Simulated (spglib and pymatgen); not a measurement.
The cell below is in an arbitrary setting: basis, origin, orientation and order of atoms are not standard.

```cif
data_Bi2Mn2O10V2
_chemical_formula_sum 'Bi2 Mn2 O10 V2'
_space_group_name_H-M_alt 'P 1'
_space_group_IT_number 1
_cell_length_a 7.96355
_cell_length_b 8.39140
_cell_length_c 5.46632
_cell_angle_alpha 56.536
_cell_angle_beta 108.093
_cell_angle_gamma 128.626
loop_
_space_group_symop_operation_xyz
  'x, y, z'
loop_
_atom_site_label
_atom_site_type_symbol
_atom_site_fract_x
_atom_site_fract_y
_atom_site_fract_z
_atom_site_occupancy
Bi1 Bi 0.15386 0.87445 0.68641 1
Bi2 Bi 0.22440 0.43299 0.99247 1
Mn1 Mn 0.46149 0.79363 0.29901 1
Mn2 Mn 0.91677 0.51381 0.37987 1
O1 O 0.55948 0.74111 0.03203 1
O2 O 0.45869 0.08322 0.90491 1
O3 O 0.23930 0.70667 0.57236 1
O4 O 0.91957 0.22422 0.77397 1
O5 O 0.97830 0.85788 0.99014 1
O6 O 0.39996 0.44956 0.68874 1
O7 O 0.61762 0.33784 0.20132 1
O8 O 0.81878 0.56633 0.64685 1
O9 O 0.13896 0.60077 0.10652 1
O10 O 0.76064 0.96960 0.47756 1
V1 V 0.80320 0.94865 0.81678 1
V2 V 0.57506 0.35879 0.86210 1
```

### Question
Reduce this cell to its standard setting and name the space group.

### Answer
Triclinic, point group -1, Pearson symbol aP16; the primitive cell holds 16 atoms. Sites, in one of the equivalent choices of origin:

Space group P-1 (No. 2); a = 5.4663 Å, b = 7.0505 Å, c = 7.0996 Å, α = 109.76°, β = 107.66°, γ = 96.84°

| atom | site | symmetry | x | y | z |
|---|---|---|---|---|---|
| Mn | 2i | 1 | 0.3271 | 0.3675 | 0.2276 |
| V | 2i | 1 | 0.3418 | 0.8191 | 0.1141 |
| Bi | 2i | 1 | 0.1030 | 0.7560 | 0.5353 |
| O | 2i | 1 | 0.2254 | 0.6599 | 0.2304 |
| O | 2i | 1 | 0.4343 | 0.0850 | 0.2892 |
| O | 2i | 1 | 0.6175 | 0.7556 | 0.0715 |
| O | 2i | 1 | 0.2643 | 0.4972 | 0.5502 |
| O | 2i | 1 | 0.9096 | 0.2170 | 0.1296 |

Coordinates from mp-558892 of the Materials Project (computed, not measured). By spglib and pymatgen, symprec 0.01 Å.
